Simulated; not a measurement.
**Convergence study of zone-centre phonons against the mesh for SnSb (Pm-3m, 2 atoms in the cell)**

```xyz
2
Lattice="3.7919 0.0000 0.0000 0.0000 3.7919 0.0000 0.0000 0.0000 3.7919" Properties=species:S:1:pos:R:3 pbc="T T T"
Sn     1.8960     1.8960     1.8960
Sb     0.0000     0.0000     0.0000
```

Computed with LDA (PW92), default PAW files made with PBE (plane waves).

Base settings: basis.ecutwfc = 420 eV; kpoints.mp_grid.grid = 9 9 9; hamiltonian.xc = lda; hamiltonian.pseudopotentials = {kind: paw} (the program's default PAW files); scf.occupations.method = gaussian; scf.occupations.width = 0.1 eV.

In this ladder: phonons.method = dfpt.

Frequencies are those of the unrelaxed cell, without the LO-TO term of polar crystals.

Only quantities that move along the ladder and can be compared are tabulated.

Core times come from one kind of shared machine, to one figure; runs under 30 s give none.

The starting cell comes from a database of computed structures (which also holds hypothetical and non-ambient phases and stackings), without a prior relaxation at this level. Its lattice was rescaled by up to half a per cent. In the base run, with a pressure of about -3 GPa the cell is away from its equilibrium volume at this level.

| kpoints.mp_grid.grid | highest zone-centre frequency (cm⁻¹) | core time / last (rough) |
|---|---|---|
| 3 3 3 | 64.0 | – |
| 4 4 4 | 102.1 | – |
| 5 5 5 | 72.5 | – |
| 6 6 6 | 27.4 | – |
| 7 7 7 | 47.7 | – |
| 8 8 8 | 77.8 | – |
| 10 10 10 | 46.9 | 0.2 |
| 13 13 13 | 57.1 | 0.3 |
| 16 16 16 | 54.6 | 0.6 |
| 20 20 20 | 57.8 | 1 |

Coarsest kpoints.mp_grid.grid that holds the highest zone-centre frequency within 5 cm⁻¹: not settled: the last two steps still differ by 3.1 cm⁻¹, over half the tolerance, so the ladder does not show it.

Keys are those of the program.
